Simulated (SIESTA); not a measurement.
Band structure of NaAlF₄ (P4/mmm, 6 atoms in the cell).

```
NaAlF4
1.0
    3.61788     0.00000     0.00000
    0.00000     3.61788     0.00000
    0.00000     0.00000     6.16409
Na Al F
1 1 4
Direct
  0.00000   0.00000   0.00000
  0.50000   0.50000   0.50000
  0.50000   0.00000   0.50000
  0.00000   0.50000   0.50000
  0.50000   0.50000   0.20773
  0.50000   0.50000   0.79227
```

Method: SIESTA 5.4.2 with GGA PBEsol, numerical atomic orbitals DZP, PseudoDojo PBEsol standard norm-conserving potentials (rewritten from UPF to PSML).

Settings: XC.functional = GGA; XC.authors = PBEsol; potentials = PseudoDojo PBEsol standard; PAO.BasisSize = DZP; PAO.EnergyShift = 0.005 Ry; MeshCutoff = 400 Ry; kgrid.MonkhorstPack = 6 6 4; OccupationFunction = FD; ElectronicTemperature = 10 K; MaxSCFIterations = 150; SCF.Mixer.Method = Pulay; SCF.Mixer.Weight = 0.2; SCF.Mixer.History = 6; SCF.DM.Tolerance = 1.0E-04.

The starting cell comes from a database of computed structures (which also holds hypothetical and non-ambient phases and stackings), without a prior relaxation at this level. Values carry the incompleteness of an atom-centred basis.

Task: Predict the gap along the standard path and the places of the band edges.

Result: The gap along the path is 5.76 eV, from M to Γ; the smallest direct gap on it is 6.26 eV.

Levels in eV from the top of the valence band on the path, bands 17 to 21:
```csv
point,17,18,19,20,21
Γ,-0.60,-0.51,-0.50,-0.50,5.76
X,-0.68,-0.56,-0.45,-0.04,8.94
M,-1.17,-0.47,0.00,0.00,10.32
Z,-0.82,-0.82,-0.28,-0.28,6.73
R,-0.76,-0.74,-0.32,-0.26,9.10
A,-0.85,-0.47,-0.25,-0.25,10.27
```

Higher empty bands are left out: an atom-centred basis made for the valence describes them poorly.
